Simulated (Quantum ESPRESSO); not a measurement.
```xyz
10
Lattice="0.0000 5.4683 5.4683 5.4683 0.0000 5.4683 5.4683 5.4683 0.0000" Properties=species:S:1:pos:R:3 pbc="T T T"
Rb     8.2025     8.2025     8.2025
Rb     2.7342     2.7342     2.7342
Sc     0.0000     0.0000     0.0000
In     5.4683     5.4683     5.4683
Cl     2.4885     5.4683     5.4683
Cl     8.4482     5.4683     5.4683
Cl     5.4683     2.4885     5.4683
Cl     5.4683     8.4482     5.4683
Cl     5.4683     5.4683     2.4885
Cl     5.4683     5.4683     8.4482
```
The geometry is a computed Materials Project entry, not a measured one. It is Rb2ScInCl6 in Fm-3m; whether this form has been observed was not checked. Stability against distortions was not tested. The run has no spin polarisation.

A lattice sum over point charges, one formal value an element (Rb +1, Sc +3, In +1, Cl -1), with no Sternheimer factor, costs far less than a self-consistent run. Taken along the main axis of each site's self-consistent tensor, it gives:

```json
[
 {"site": "Cl (atoms 5, 6, 7, 8, 9, 10)", "V along that axis, point charges (a.u.)": "0.049"}
]
```

**Question.** How do the values of the PAW reconstruction of the field gradient on a scalar-relativistic PBE ground state (a modified build of Quantum ESPRESSO, JTH datasets) compare?

**Answer.** 
```json
[
 {"site": "Cl", "Vzz, PAW (a.u.)": "0.619", "PAW over point charges": "13"}
]
```
  Cores are frozen. Against all-electron runs on small test molecules, this scheme's |Vzz| missed by −3 to −9 % on Cl.
